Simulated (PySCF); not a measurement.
H4BClO2SSi (SMILES OB(O)S[SiH2]Cl), singlet, at a GFN2-xTB geometry, atoms displaced at random by about 0.03 Å a coordinate; B3LYP/STO-3G, gradient in PySCF.

PySCF was given this input:
```python
from pyscf import gto, scf, dft

mol = gto.M(
    atom='''
Si    1.213101   -0.605667    0.372405
Cl    1.659808   -0.221037   -1.523225
S    -0.190014    0.680756    1.207523
B    -1.635453    0.319643    0.247792
O    -2.799351    0.908759    0.320209
O    -1.406572   -0.723042   -0.651863
H     0.783846   -2.026287    0.518612
H     2.448087   -0.345882    1.205126
H    -2.877651    1.596293    0.977831
H    -2.175743   -1.011081   -1.110603
''',
    basis='sto-3g',
    charge=0,
    spin=0,
    verbose=3,
)

mf = dft.RKS(mol)
mf.xc = 'b3lyp'
mf.conv_tol = 1e-11
mf.kernel()
g = mf.nuc_grad_method()
grad = g.kernel()
```

Task: What does PySCF print? Leave out banner, timings and long lists.

Result: 
```
converged SCF energy = -1310.57240966086
--------------- RKS gradients ---------------
         x                y                z
0 Si    -0.0072615461     0.0356353008    -0.0776935667
1 Cl    -0.0168543160    -0.0112500784     0.0646987445
2 S    -0.0038843998    -0.0300235598    -0.0275523066
3 B    -0.0519532951     0.0508068910     0.0253122797
4 O     0.0585916566     0.0187809788     0.0420720623
5 O    -0.0706544551    -0.0302532641    -0.0481637093
6 H    -0.0094813039    -0.0164463396     0.0045516320
7 H     0.0202218930     0.0080168149     0.0175214199
8 H     0.0032846757    -0.0466856758    -0.0446649595
9 H     0.0780117628     0.0213569124     0.0439251857
----------------------------------------------
```
